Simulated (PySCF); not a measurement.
Gas-phase reaction: GeH3Cl + O3 + HOCl = GeCl2 + 2 H2O2

Method: PySCF energies (xtb for GFN2) plus ideal-gas RRHO corrections (1 bar). † marks an energy on the PBE0/def2-TZVP geometry and frequencies; other levels use their own. MP2 and CCSD(T) freeze the core. 6-31G* has spherical d functions here. All species are closed-shell singlets. Ge: all electrons, no relativistic terms. MP2 isn't extrapolated to the basis-set limit. CCSD(T) isn't extrapolated to the basis-set limit. Strong static correlation: O3. Warning, large T1 diagnostic: O3 (CCSD(T)/def2-SVP†, CCSD(T)/def2-TZVPP†). Warning, point group unlike the PBE0 one: H2O2 (GFN2-xTB).

| level | ΔH°(298 K), kJ |
|---|---|
| CCSD(T)/def2-SVP† | … |
| CCSD(T)/def2-TZVPP† | … |
| GFN2-xTB | … |
| HF/6-31G* | -542 |
| HF/def2-TZVP† | -566 |
| MP2/def2-TZVPP† | … |
| PBE0/def2-SVP† | -446 |
| PBE0/def2-TZVP | -441 |

### Question
Complete the blanks.

### Answer

- CCSD(T)/def2-SVP†, ΔH°(298 K), kJ: -415
- CCSD(T)/def2-TZVPP†, ΔH°(298 K), kJ: -427
- GFN2-xTB, ΔH°(298 K), kJ: -603
- MP2/def2-TZVPP†, ΔH°(298 K), kJ: -401
